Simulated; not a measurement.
A self-consistent single point of RhAu (P1, 4 atoms in the cell) with the unnamed code.

Method of the run: PBE (plane waves, PAW; the unnamed code).

```
CELL_PARAMETERS angstrom
      4.38085     0.00000     0.00000
      0.00000     2.89999     0.00000
      0.00000     0.00000     4.47271
ATOMIC_POSITIONS crystal
  Rh 0.75504 0.49290 0.32077
  Rh 0.24686 0.52980 0.66561
  Au 0.75096 0.00307 0.81706
  Au 0.24714 0.97423 0.19657
```

Reference input (self-consistent single point, DFT, PBE, plane waves, default PAW files): basis.ecutwfc = 420 eV; kpoints.mp_grid.grid = 5 8 5; kpoints.mp_grid.shift = 0.5 0.5 0.5; hamiltonian.xc = pbe; hamiltonian.pseudopotentials = {kind: paw}, with the files named one by one; scf.occupations.method = cold; scf.occupations.width = 0.1 eV. This run's input differs from it in these lines:

Input for the unnamed code:
```diff
@@ -12,3 +12,3 @@
 basis:
-  ecutwfc: 420.0 eV
+  ecutwfc: 170.0 eV
 kpoints:
```

Output (repeated stretches shortened):

```
SCF iter   1: F=—  HF=-39011.029640 eV  |F-HF|=—  |Δ(HF+E_count)|=         —  Δρ=3.33e-1  dr2=3.83e1  ethr=1.77e-3  ⟨swp⟩=5.5  Hψ=13874  notcnv=0  defer=8
all-band conjugate gradients solve this SCF's bands
preconditioner: auto → Kerker (q_TF=auto, 2.838 Å⁻¹)
SCF iter   2: F=—  HF=-38998.821782 eV  |F-HF|=—  |Δ(HF+E_count)|=    1.22e1  S|Δr|=    0.00e0  Δρ=1.83e-1  dr2=1.11e1  ethr=1.77e-3  ⟨swp⟩=2.0  Hψ=9381  notcnv=0  defer=219
   [... lines left out ...]
SCF iter   7: F=—  HF=-38994.119814 eV  |F-HF|=—  |Δ(HF+E_count)|=   2.29e-4  S|Δr|=    0.00e0  Δρ=9.70e-5  dr2=3.99e-6  ethr=4.03e-8  ⟨swp⟩=2.0  Hψ=6106  notcnv=0  defer=212
SCF iter   8: F=—  HF=-38994.119814 eV  |F-HF|=—  |Δ(HF+E_count)|=   3.74e-7  S|Δr|=    0.00e0  Δρ=4.03e-5  dr2=5.09e-7  ethr=5.54e-9  ⟨swp⟩=2.0  Hψ=6167  notcnv=0  defer=212
SCF iter   9: F=-38994.119814 eV  HF=-38994.119814 eV  |F-HF|=1.95e-8  |Δ(HF+E_count)|=   9.18e-8  S|Δr|=    0.00e0  Δρ=1.09e-5  dr2=3.67e-8  ethr=1.39e-10  ⟨swp⟩=8.2  Hψ=14720  notcnv=0
SCF 1 converged in 9 iterations: F = -38994.119814 eV  dr2 = 3.67e-8
Stability not checked (fill_not_monotonic)
Free energy (F): -38994.119814 eV
Internal energy: -38994.120315 eV  (E = F + TS)
E sigma→0 (E₀):  -38994.119981 eV
Entropy (-TS):   0.000501 eV (0.125 meV/atom)
Fermi energy:    23.248963 eV
--- Forces (eV/Å), atoms counted from 1 ---
  atom   1  Rh    -0.25149979    -0.19178061     1.01227271
  atom   2  Rh    -0.06594521    -1.52679579     1.63323750
  atom   3  Au    -0.30324661     0.00843611     0.40445408
  atom   4  Au     0.62067129     1.71008111    -3.04985865
--- Stress (GPa, compression-positive) ---
      -46.174852       0.152114      -2.158840
        0.152108     -47.148209     -10.033902
       -2.158837     -10.033889     -29.668603
  P = ⅓ Tr σ = -40.9972 GPa (-409.972 kbar)
  The stress holds the Pulay correction. Without it, at fixed plane waves, as pw.x and ABINIT print it: P = -1142.4560 GPa
```

The run converged in 9 iterations. Against the reference run the free energy goes up by 27.1 eV/atom, the pressure goes from 34.16 to -41.00 GPa and the largest force goes from 2.250 to 3.551 eV/Å.

The starting cell was generated: these elements placed on a structure prototype, without a prior relaxation; it need not be a known phase or ordering of this composition. Its atoms were displaced at random. Spin polarisation is off. Forces in this geometry exceed 1 eV/Å. The unnamed code's pressure includes its estimate of the finite-basis (Pulay) stress. Without the estimate this run gives -1142.46 GPa. The cutoff lies below the one recommended for these files.
